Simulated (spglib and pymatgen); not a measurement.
Space group Pmma (No. 51); a = 8.3032 Å, b = 4.4458 Å, c = 7.3713 Å, α = β = γ = 90.00°

```
atom  site  symmetry       x       y       z
----  ----  --------  ------  ------  ------
Ce      2e       mm2  0.2500  0.0000  0.4004
Mg      2a     .2/m.  0.0000  0.0000  0.0000
In      4j       .m.  0.0538  0.5000  0.6937
In      2f       mm2  0.2500  0.5000  0.0575
Rh      2e       mm2  0.7500  0.0000  0.2232
```

**Question.** Do the factor-group analysis of the Γ-point phonons.

**Answer.** Point group mmm, 12 atoms in the primitive cell, 36 modes. Γ = 5Ag + B1g + 5B2g + 4B3g + 2Au + 7B1u + 5B2u + 7B3u. Acoustic: B1u + B2u + B3u. IR active: 6B1u + 4B2u + 6B3u. Raman active: 5Ag + B1g + 5B2g + 4B3g. Silent: 2Au. (Labels as in phonopy's character tables, standard setting.)

The structure is the DFT-relaxed one (GGA, GGA+U or r2SCAN) of Materials Project entry mp-1213919. By spglib and pymatgen, symprec 0.01 Å.
